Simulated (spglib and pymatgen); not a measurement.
Space group Pbam (No. 55); a = 5.8873 Å, b = 11.3720 Å, c = 3.4075 Å, α = β = γ = 90.00°

```json
[
 {"atom": "Tm", "site": "4g", "symmetry": "..m", "x": "0.1256", "y": "0.1507", "z": "0.0000"},
 {"atom": "Cr", "site": "4g", "symmetry": "..m", "x": "0.1232", "y": "0.4201", "z": "0.0000"},
 {"atom": "B", "site": "4h", "symmetry": "..m", "x": "0.2827", "y": "0.3155", "z": "0.5000"},
 {"atom": "B", "site": "4h", "symmetry": "..m", "x": "0.3643", "y": "0.4674", "z": "0.5000"},
 {"atom": "B", "site": "4h", "symmetry": "..m", "x": "0.3862", "y": "0.0470", "z": "0.5000"},
 {"atom": "B", "site": "4h", "symmetry": "..m", "x": "0.4759", "y": "0.1923", "z": "0.5000"}
]
```

Question: Do the factor-group analysis of the Γ-point phonons.

Answer: Point group mmm, 24 atoms in the primitive cell, 72 modes. Γ = 12Ag + 12B1g + 6B2g + 6B3g + 6Au + 6B1u + 12B2u + 12B3u. Acoustic: B1u + B2u + B3u. IR active: 5B1u + 11B2u + 11B3u. Raman active: 12Ag + 12B1g + 6B2g + 6B3g. Silent: 6Au. (Labels as in phonopy's character tables, standard setting.)

Structure: Materials Project mp-1191371, relaxed with DFT. By spglib and pymatgen, symprec 0.01 Å.
